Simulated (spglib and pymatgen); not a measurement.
A powder of ScTaN2 is hexagonal.

Simulated powder pattern, Fe Kα, λ = 1.93735 Å (kinematic, ideal powder, no thermal factors, no anomalous dispersion; the 18 strongest lines at most, above 1 %, up to 2θ = 90°):

```json
[
 {"2θ (°)": "21.02", "I/Imax (%)": "91"},
 {"2θ (°)": "42.78", "I/Imax (%)": "36"},
 {"2θ (°)": "42.84", "I/Imax (%)": "9.8"},
 {"2θ (°)": "44.22", "I/Imax (%)": "100"},
 {"2θ (°)": "48.18", "I/Imax (%)": "73"},
 {"2θ (°)": "54.29", "I/Imax (%)": "86"},
 {"2θ (°)": "62.15", "I/Imax (%)": "2.7"},
 {"2θ (°)": "66.34", "I/Imax (%)": "5.4"},
 {"2θ (°)": "71.48", "I/Imax (%)": "39"},
 {"2θ (°)": "78.47", "I/Imax (%)": "32"},
 {"2θ (°)": "82.26", "I/Imax (%)": "17"},
 {"2θ (°)": "82.33", "I/Imax (%)": "19"}
]
```

Question: Assign Miller indices and find the cell.

Answer: Centring P, a = 3.0631 Å, b = 3.0631 Å, c = 10.6231 Å, α = 90.00°, β = 90.00°, γ = 120.00°. Lines: 21.02° (0002), 42.78° (0004), 42.84° (1 0 -1 0), 44.22° (1 0 -1 1), 48.18° (1 0 -1 2), 54.29° (1 0 -1 3), 62.15° (1 0 -1 4), 66.34° (0006), 71.48° (1 0 -1 5), 78.47° (1 1 -2 0), 82.26° (1 0 -1 6), 82.33° (1 1 -2 2). The structure behind the pattern has space group P6₃/mmc (No. 194); the lines alone need not fix it.

The structure is the DFT-relaxed one (GGA, GGA+U or r2SCAN) of Materials Project entry mp-1208952. (spglib and pymatgen; tolerance 0.01 Å.)
